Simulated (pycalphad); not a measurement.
**Freezing of Li-Al alloys with rising Al**

Computed with pycalphad from the COST 507 light-alloy database (1999), at 1 atm. The database dates from 1999; later assessments differ in places, in temperatures and in the compounds included. Phase fractions are per mole of atoms.

Scheil-Gulliver runs (no diffusion in the solid, steps of 4 K) beside full equilibrium.

| alloy | liquidus (K) | Scheil, half solid (K) | Scheil, 80 % solid (K) | Scheil, invariant end (K) | liquid left at that end | equilibrium solidus (K) |
|---|---|---|---|---|---|---|
| Li-6.38Al (at.%) | (withheld) | at the invariant end | at the invariant end | 448 | (withheld) | 448 |
| Li-12.75Al (at.%) | 669 | at the invariant end | at the invariant end | 448 | 0.65 | 448 |
| Li-19.13Al (at.%) | 755 | 460 | at the invariant end | 448 | 0.50 | 448 |
| Li-25.5Al (at.%) | 832 | 624 | at the invariant end | 448 | 0.36 | 448 |

Question: Some entries are withheld; supply them.

Answer: 
- Li-6.38Al (at.%), liquidus (K): 574
- Li-6.38Al (at.%), liquid left at that end: 0.82
